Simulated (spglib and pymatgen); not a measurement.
# MnGa$_{6}$: one structure

```yaml
crystal:
  lattice:
    - [3.80149, -3.27996, 0.00000]
    - [3.80149, 3.27996, 0.00000]
    - [0.00000, 0.00000, 8.91122]
  atoms:
    - { symbol: Mn, position: [0.55272, 0.44728, 0.25000] }
    - { symbol: Mn, position: [0.44728, 0.55272, 0.75000] }
    - { symbol: Ga, position: [0.67353, 0.67353, 0.50000] }
    - { symbol: Ga, position: [0.32647, 0.32647, 0.50000] }
    - { symbol: Ga, position: [0.32647, 0.32647, 0.00000] }
    - { symbol: Ga, position: [0.67353, 0.67353, 0.00000] }
    - { symbol: Ga, position: [0.86830, 0.13170, 0.40037] }
    - { symbol: Ga, position: [0.13170, 0.86830, 0.59963] }
    - { symbol: Ga, position: [0.13170, 0.86830, 0.90037] }
    - { symbol: Ga, position: [0.86830, 0.13170, 0.09963] }
    - { symbol: Ga, position: [0.40057, 0.95845, 0.25000] }
    - { symbol: Ga, position: [0.59943, 0.04155, 0.75000] }
    - { symbol: Ga, position: [0.95845, 0.40057, 0.75000] }
    - { symbol: Ga, position: [0.04155, 0.59943, 0.25000] }
```

Question: Write the same structure as an XYZ file.

Answer: 
```xyz
14
Lattice="3.8015 -3.2800 0.0000 3.8015 3.2800 0.0000 0.0000 0.0000 8.9112" Properties=species:S:1:pos:R:3 pbc="T T T"
Mn     3.8015    -0.3458     2.2278
Mn     3.8015     0.3458     6.6834
Ga     5.1208     0.0000     4.4556
Ga     2.4821     0.0000     4.4556
Ga     2.4821     0.0000     0.0000
Ga     5.1208     0.0000     0.0000
Ga     3.8015    -2.4160     3.5678
Ga     3.8015     2.4160     5.3434
Ga     3.8015     2.4160     8.0234
Ga     3.8015    -2.4160     0.8878
Ga     5.1663     1.8298     2.2278
Ga     2.4367    -1.8298     6.6834
Ga     5.1663    -1.8298     6.6834
Ga     2.4367     1.8298     2.2278
```

Structure: Materials Project mp-1104563, relaxed with DFT. By spglib and pymatgen, symprec 0.01 Å.
